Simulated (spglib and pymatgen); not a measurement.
```cif
data_S12Ta24
_chemical_formula_sum 'Ta24 S12'
_space_group_name_H-M_alt 'Pbcm'
_space_group_IT_number 57
_space_group_name_Hall '-P 2c 2b'
_cell_length_a 7.39180
_cell_length_b 5.62045
_cell_length_c 15.26698
_cell_angle_alpha 90.000
_cell_angle_beta 90.000
_cell_angle_gamma 90.000
loop_
_atom_site_label
_atom_site_type_symbol
_atom_site_symmetry_multiplicity
_atom_site_Wyckoff_symbol
_atom_site_fract_x
_atom_site_fract_y
_atom_site_fract_z
_atom_site_occupancy
Ta1 Ta 4 d 0.00921 0.36697 0.25000 1
Ta2 Ta 8 e 0.09512 0.60426 0.09086 1
Ta3 Ta 8 e 0.28219 0.10377 0.15467 1
Ta4 Ta 4 d 0.65049 0.12806 0.25000 1
S1 S 8 e 0.58766 0.23296 0.09832 1
S2 S 4 c 0.17849 0.25000 0.00000 1
```

Problem. Do the factor-group analysis of the Γ-point phonons.

Solution. Point group mmm, 36 atoms in the primitive cell, 108 modes. Γ = 14Ag + 15B1g + 13B2g + 12B3g + 12Au + 13B1u + 15B2u + 14B3u. Acoustic: B1u + B2u + B3u. IR active: 12B1u + 14B2u + 13B3u. Raman active: 14Ag + 15B1g + 13B2g + 12B3g. Silent: 12Au. (Labels as in phonopy's character tables, standard setting.)

Problem. State what symmetry allows for the dielectric, piezoelectric and elastic tensors.

Solution. 
- Point group = mmm
- Centre of inversion = yes
- Chiral (Sohncke) group = no
- Spontaneous polarisation = forbidden
- Dielectric tensor = 3 independent; non-zero ε11, ε22, ε33
- Piezoelectric tensor = all zero
- Elastic tensor = 9 independent; non-zero C11, C12, C13, C22, C23, C33, C44, C55, C66

(Cartesian frame: a along x, b in the xy plane; Voigt indices.)

The structure is the DFT-relaxed one (GGA, GGA+U or r2SCAN) of Materials Project entry mp-555935. Worked out with spglib and pymatgen to 0.01 Å.
